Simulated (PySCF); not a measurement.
Gas-phase reaction: H3SiSiCl3 ⇌ SiCl2 + 2 H + SiHCl

Computed with PySCF and rigid-rotor harmonic-oscillator thermochemistry at 1 bar. † marks an energy on the PBE0/def2-TZVP geometry and frequencies; other levels use their own. Open shells (unrestricted): H (multiplicity 2); the rest are closed-shell singlets. B3LYP is the form with VWN-RPA correlation. H3SiSiCl3, SiHCl: computed as isolated molecules; such fragments, hydroxides, amides, oligomers or adducts are transient or little studied in the gas.

PBE/def2-SVP gives ΔH°(298 K) = 744 kJ.

Task: What do B3LYP/def2-TZVP†, ωB97M-V/def2-TZVP†, BLYP/def2-TZVP† give?

Result: B3LYP/def2-TZVP†: 742 kJ; ωB97M-V/def2-TZVP†: 760 kJ; BLYP/def2-TZVP†: 703 kJ. For scale, ΔH°(298 K) is 744 kJ at this level, 760 kJ at ωB97M-V/def2-TZVP†, and runs from 649 to 838 kJ over the 19 levels computed († marks an energy on the PBE0/def2-TZVP geometry).
